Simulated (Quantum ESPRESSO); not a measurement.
## Electric field gradients in Ba2SiO4

```
CELL_PARAMETERS angstrom
      7.55941     0.00000     0.00000
      0.00000     5.82782     0.00000
      0.00000     0.00000    10.28391
ATOMIC_POSITIONS crystal
  Ba 0.49188 0.25000 0.80635
  Ba 0.50812 0.75000 0.19365
  Ba 0.00812 0.75000 0.30635
  Ba 0.99188 0.25000 0.69365
  Ba 0.66022 0.25000 0.41488
  Ba 0.33978 0.75000 0.58512
  Ba 0.83978 0.75000 0.91488
  Ba 0.16022 0.25000 0.08512
  Si 0.72835 0.25000 0.08006
  Si 0.27165 0.75000 0.91994
  Si 0.77165 0.75000 0.58006
  Si 0.22835 0.25000 0.41994
  O  0.19350 0.98015 0.84907
  O  0.80650 0.01985 0.15093
  O  0.30650 0.01985 0.34907
  O  0.69350 0.98015 0.65093
  O  0.69350 0.51985 0.65093
  O  0.30650 0.48015 0.34907
  O  0.80650 0.48015 0.15093
  O  0.19350 0.51985 0.84907
  O  0.80727 0.25000 0.93035
  O  0.19273 0.75000 0.06965
  O  0.69273 0.75000 0.43035
  O  0.30727 0.25000 0.56965
  O  0.98735 0.75000 0.58385
  O  0.01265 0.25000 0.41615
  O  0.51265 0.25000 0.08385
  O  0.48735 0.75000 0.91615
```
Geometry: a computed entry of the Materials Project; it was not checked against measured cells. It is Ba2SiO4 in Pnma; whether this form has been observed was not checked. Stability against distortions was not tested. Forces on the atoms reach 0.28 eV/Å at this level.

Computed: field gradients by PBE PAW (JTH datasets; density from pw.x of a modified build of Quantum ESPRESSO, gradients reconstructed from it by a script), 22.5 Ha, k-mesh 3×4×3 through Γ.

```tsv
site	site symmetry	Vzz (10²¹ V/m²)	η_Q	∣C_Q∣ (MHz)
Ba1 (atoms 1, 2, 3, 4)	m	-8.80	0.96	52.1 (¹³⁷Ba)
Ba2 (atoms 5, 6, 7, 8)	m	6.14	0.83	36.4 (¹³⁷Ba)
Si (atoms 9, 10, 11, 12)	m	0.87	0.76	–
O1 (atoms 13, 14, 15, 16, 17, 18, …)	1	2.77	0.30	1.72 (¹⁷O)
O2 (atoms 21, 22, 23, 24)	m	3.27	0.23	2.02 (¹⁷O)
O3 (atoms 25, 26, 27, 28)	m	3.42	0.13	2.12 (¹⁷O)
```

Quadrupole moments taken as inputs (sizes, barn, from the tables of PySCF and pymatgen): ¹³⁷Ba 0.245, ¹⁷O 0.0256.

Convention: |Vzz| is the largest principal value, η_Q = (Vxx − Vyy)/Vzz, |C_Q| = |eQVzz/h|. Cores are frozen. Against all-electron runs on small test molecules, this scheme's |Vzz| missed by −6 % on Si, −2 to +6 % on O. Ba had no test against all-electron runs. Spin–orbit coupling is left out, a limit on Ba. Where η passes 0.9 the sign of Vzz means little.
